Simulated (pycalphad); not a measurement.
# Effect of Sn content in Al-Sn

All values are pycalphad results on the COST 507 light-alloy database (1999) (1 atm), not direct measurements. These are 1990s assessments: newer ones move some temperatures and phases. Amounts are mole fractions of atoms.

```csv
alloy,liquidus (K),first solid,solidus (K),phases at 500 K
Al-1.35Sn (at.%),925,fcc,502,"fcc 0.99, bct (Sn) 0.01"
Al-5.4Sn (at.%),…,fcc,502,…
Al-8.1Sn (at.%),894,fcc,502,"fcc 0.92, bct (Sn) 0.08"
Al-10.8Sn (at.%),886,fcc,502,"fcc 0.89, bct (Sn) 0.11"
```

**Question.** Fill in the missing entries.

**Answer.** 
- Al-5.4Sn (at.%), liquidus (K): 905
- Al-5.4Sn (at.%), phases at 500 K: fcc 0.95, bct (Sn) 0.05
